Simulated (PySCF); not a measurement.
Gas-phase reaction: 2 GeF3 + H2 + 3 Cl2 = 2 GeHCl3 + 6 F

Method: PySCF energies (xtb for GFN2) plus ideal-gas RRHO corrections (1 bar). † marks an energy on the PBE0/def2-TZVP geometry and frequencies; other levels use their own. 6-31G* has spherical d functions here. Open shells (unrestricted): GeF3 (multiplicity 2), F (multiplicity 2); the rest are closed-shell singlets. GFN2 has no spin-polarisation term. Spin-orbit splitting is ignored; it lowers the true energy and changes the entropy of F. B3LYP is the form with VWN-RPA correlation. Ge: all electrons, no relativistic terms. GeF3: computed as isolated molecules; such fragments, hydroxides, amides, oligomers or adducts are transient or little studied in the gas.

| level | ΔH°(298 K), kJ |
|---|---|
| B3LYP/6-31G* | ___ |
| B3LYP/def2-TZVP† | 1250 |
| BLYP/def2-TZVP† | 1386 |
| GFN2-xTB | 1299 |
| HF/6-31G* | ___ |
| PBE/def2-TZVP† | 1388 |
| PBE0/def2-SVP† | 1080 |
| r2SCAN/def2-TZVP† | ___ |
| LDA/def2-TZVP† | ___ |

Task: What belongs in the gaps?

Result: 
- B3LYP/6-31G*, ΔH°(298 K), kJ: 1207
- HF/6-31G*, ΔH°(298 K), kJ: 365
- r2SCAN/def2-TZVP†, ΔH°(298 K), kJ: 1233
- LDA/def2-TZVP†, ΔH°(298 K), kJ: 1701
